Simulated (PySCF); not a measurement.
Gas-phase reaction: 2 InCH3 + 2 CH4 = 2 InH3 + C4H8 (cyclic)

Energies from PySCF, thermal terms from the rigid-rotor harmonic-oscillator model, ideal gas at 1 bar. † marks an energy on the PBE0/def2-TZVP geometry and frequencies; other levels use their own. MP2 freezes the core. All species are closed-shell singlets. B3LYP is the form with VWN-RPA correlation. In: scalar-relativistic def2 core potential, no spin-orbit coupling. InCH3, InH3: computed as isolated molecules; such fragments, hydroxides, amides, oligomers or adducts are transient or little studied in the gas. MP2 isn't extrapolated to the basis-set limit; its ΔH°(298 K) is 213.0 kJ in def2-SVP and 272.8 kJ in def2-TZVPP. The harmonic model lacks anharmonicity and excited electronic states, which grow with temperature; levels with a mode under 35 cm⁻¹ are left out.

ΔH° and ΔS° at 298 K: B3LYP/def2-TZVP† 298 kJ, -170 J/K; MP2/def2-SVP† 213 kJ, -170 J/K; PBE0/def2-TZVP 240 kJ, -170 J/K; r2SCAN/def2-TZVP† 244 kJ, -170 J/K; ωB97M-V/def2-TZVP† 223 kJ, -170 J/K.

Problem. With the heat capacities included, give log10 K (1 bar) at 600, 800, 1400, 1800, 2000 K from B3LYP/def2-TZVP†, MP2/def2-SVP†, PBE0/def2-TZVP, r2SCAN/def2-TZVP†, ωB97M-V/def2-TZVP†.

Solution. 
| T (K) | B3LYP/def2-TZVP† | MP2/def2-SVP† | PBE0/def2-TZVP | r2SCAN/def2-TZVP† | ωB97M-V/def2-TZVP† |
|---|---|---|---|---|---|
| 600 | -34.9 | -27.4 | -29.8 | -30.1 | -28.3 |
| 800 | -28.2 | -22.7 | -24.4 | -24.7 | -23.3 |
| 1400 | -19.4 | -16.2 | -17.2 | -17.4 | -16.6 |
| 1800 | -16.7 | -14.2 | -15.0 | -15.1 | -14.5 |
| 2000 | -15.7 | -13.4 | -14.2 | -14.3 | -13.7 |
